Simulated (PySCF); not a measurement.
Gas-phase reaction: SnF4 + C2F4 = SnF3 + C2F5

Computed with PySCF and rigid-rotor harmonic-oscillator thermochemistry at 1 bar. † marks an energy on the PBE0/def2-TZVP geometry and frequencies; other levels use their own. MP2 freezes the core. Open shells (unrestricted): SnF3 (multiplicity 2), C2F5 (multiplicity 2); the rest are closed-shell singlets. Sn: scalar-relativistic def2 core potential, no spin-orbit coupling. SnF3, C2F5: computed as isolated molecules; such fragments, hydroxides, amides, oligomers or adducts are transient or little studied in the gas. MP2 isn't extrapolated to the basis-set limit.

PBE0/def2-QZVP† gives ΔH°(298 K) = 122 kJ.

Q: What do PBE0/def2-TZVP, MP2/def2-TZVPP†, BLYP/def2-TZVP† give?

A: PBE0/def2-TZVP: 116 kJ; MP2/def2-TZVPP†: 151 kJ; BLYP/def2-TZVP†: 127 kJ. For scale, ΔH°(298 K) is 122 kJ at this level, 133 kJ at ωB97M-V/def2-TZVP†, and runs from 57 to 151 kJ over the 16 levels computed.
